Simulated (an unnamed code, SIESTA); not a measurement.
An unnamed-code input for a self-consistent single point of Y₃GaC (P1, 5 atoms in the cell) (DFT, LDA (PW92), plane waves, PAW files made with PBE):

Input for the unnamed code:
```yaml
# Y3GaC
crystal:
  lattice:
    - [4.85429000, 0.00000000, 0.00000000]
    - [0.00000000, 4.85429000, 0.00000000]
    - [0.00000000, 0.00000000, 4.85429000]
  atoms:
    - { symbol: Y, position: [0.50273500, 0.00490100, 0.49790100] }
    - { symbol: Y, position: [-0.01206800, 0.48694800, 0.48295500] }
    - { symbol: Y, position: [0.49018000, 0.51118900, -0.00568300] }
    - { symbol: Ga, position: [0.00718500, -0.01112400, 0.01036400] }
    - { symbol: C, position: [0.51196800, 0.50808600, 0.51446300] }
basis:
  ecutwfc: 420.0
kpoints:
  mp_grid: { grid: [4, 4, 4] }
hamiltonian:
  xc: lda
  pseudopotentials: { paw: { folder: ./paw }, kind: paw }
scf:
  occupations: { method: fermi_dirac, width: 0.1 }
output:
  forces: true
  eigenvalues: true
  stress: true
```

**Question.** Give the SIESTA input for the same structure, mesh, smearing and functional.

**Answer.** One input that does it (others would too):

```
# files in the folder: Y.psml Ga.psml C.psml (PseudoDojo LDA standard)
SystemName  Y3GaC
SystemLabel Y3GaC

NumberOfAtoms                5
NumberOfSpecies              3
%block ChemicalSpeciesLabel
  1 39 Y
  2 31 Ga
  3 6 C
%endblock ChemicalSpeciesLabel
LatticeConstant              4.854290 Ang
%block LatticeVectors
     1.000000000    0.000000000    0.000000000
     0.000000000    1.000000000    0.000000000
     0.000000000    0.000000000    1.000000000
%endblock LatticeVectors
AtomicCoordinatesFormat      ScaledCartesian
%block AtomicCoordinatesAndAtomicSpecies
     0.502735000    0.004901000    0.497901000  1
    -0.012068000    0.486948000    0.482955000  1
     0.490180000    0.511189000   -0.005683000  1
     0.007185000   -0.011124000    0.010364000  2
     0.511968000    0.508086000    0.514463000  3
%endblock AtomicCoordinatesAndAtomicSpecies

XC.functional                LDA
XC.authors                   PW92
PAO.BasisSize                DZP
PAO.EnergyShift              0.005 Ry
MeshCutoff                   350 Ry
%block kgrid.MonkhorstPack
    4   0   0  0.0
    0   4   0  0.0
    0   0   4  0.0
%endblock kgrid.MonkhorstPack
OccupationFunction           FD
ElectronicTemperature        1160.45 K

MaxSCFIterations             150
SCF.Mixer.Method             Broyden
SCF.Mixer.Weight             0.2
SCF.Mixer.History            6
SCF.DM.Tolerance             1.0E-05
Diag.ParallelOverK           true
WriteForces                  true
Charge.Mulliken              end
```

Basis settings and potentials, where a program has them, do not carry over. This input uses DFT, LDA PW92, numerical atomic orbitals DZP, PseudoDojo LDA standard norm-conserving potentials (rewritten from UPF to PSML). LDA parametrisations can differ slightly between programs.

The starting cell comes from a database of computed structures (which also holds hypothetical and non-ambient phases and stackings), without a prior relaxation at this level. Its atoms were displaced at random from the sites of space group no. 221.
